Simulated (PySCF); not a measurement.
Gas-phase reaction: 6 AlH = Al₂H₆ + 4 Al

Energies from PySCF, thermal terms from the rigid-rotor harmonic-oscillator model, ideal gas at 1 bar. † marks an energy on the PBE0/def2-TZVP geometry and frequencies; other levels use their own. CCSD(T) freezes the core. Open shells (unrestricted): Al (multiplicity 2, electronic degeneracy 6); the rest are closed-shell singlets. Spin-orbit splitting is ignored; it lowers the true energy and changes the entropy of Al. Al₂H₆: computed as isolated molecules; such fragments, hydroxides, amides, oligomers or adducts are transient or little studied in the gas. CCSD(T) isn't extrapolated to the basis-set limit; its ΔH°(298 K) is -57.4 kJ in def2-SVP and -54.0 kJ in def2-TZVPP. The harmonic model lacks anharmonicity and excited electronic states, which grow with temperature; levels with a mode under 35 cm⁻¹ are left out.

```json
[
 {"level": "BLYP/def2-TZVP†", "ΔE electronic, kJ": "-64", "ΔH°(298 K), kJ": "-21", "ΔS°(298 K), J/K": "-192", "ΔG°(1600 K), kJ": "268"},
 {"level": "CCSD(T)/def2-SVP†", "ΔE electronic, kJ": "-101", "ΔH°(298 K), kJ": "-57", "ΔS°(298 K), J/K": "-192", "ΔG°(1600 K), kJ": "231"},
 {"level": "HF/def2-TZVP†", "ΔE electronic, kJ": "-209", "ΔH°(298 K), kJ": "-165", "ΔS°(298 K), J/K": "-192", "ΔG°(1600 K), kJ": "124"},
 {"level": "PBE/def2-SVP", "ΔE electronic, kJ": "-129", "ΔH°(298 K), kJ": "-86", "ΔS°(298 K), J/K": "-192", "ΔG°(1600 K), kJ": "201"},
 {"level": "PBE0/def2-QZVP†", "ΔE electronic, kJ": "-151", "ΔH°(298 K), kJ": "-107", "ΔS°(298 K), J/K": "-192", "ΔG°(1600 K), kJ": "182"},
 {"level": "PBE0/def2-SVP†", "ΔE electronic, kJ": "-151", "ΔH°(298 K), kJ": "-107", "ΔS°(298 K), J/K": "-192", "ΔG°(1600 K), kJ": "182"},
 {"level": "PBE0/def2-TZVP", "ΔE electronic, kJ": "-146", "ΔH°(298 K), kJ": "-102", "ΔS°(298 K), J/K": "-192", "ΔG°(1600 K), kJ": "187"}
]
```
ΔH° is lowest at HF/def2-TZVP† and highest at BLYP/def2-TZVP†. No reference value is set beside these.
